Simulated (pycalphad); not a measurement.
Source of the numbers: pycalphad with the COST 507 light-alloy database (1999); pressure 1 atm. These are 1990s assessments: newer ones move some temperatures and phases. Kinetics are ignored, which matters at the lower temperatures.

### Question
How does the equilibrium phase assembly of Al-9.9Zn (at.%) change on cooling from 1100 K to 380 K?

### Answer
```csv
T (K),phases above,phases below
897.0,liquid,fcc + liquid
850.4,fcc + liquid,fcc
521.7,fcc,fcc + hcp (Zn)
```
Changes were sought between steps of 40 K, so a narrower field can be missed.
